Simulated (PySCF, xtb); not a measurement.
C₂H₂, SMILES [C]=C (connectivity only; charge and spin as stated), neutral, multiplicity 1.

Harmonic wavenumbers (cm⁻¹) from GFN2-xTB (xtb) at its own minimum, in rising order: 284, 825, 1166, 1740, 3033, 3039.

What does PySCF with PBE0-D3(BJ)/def2-TZVPD give at its own minimum? (Estimate from the structure and the level; the computed values follow.)

278, 749, 1201, 1728, 3136, 3220. Paired by order, the mean absolute difference is 69 cm⁻¹ and the zero-point energies are 14.4 and 14.7 kcal/mol.
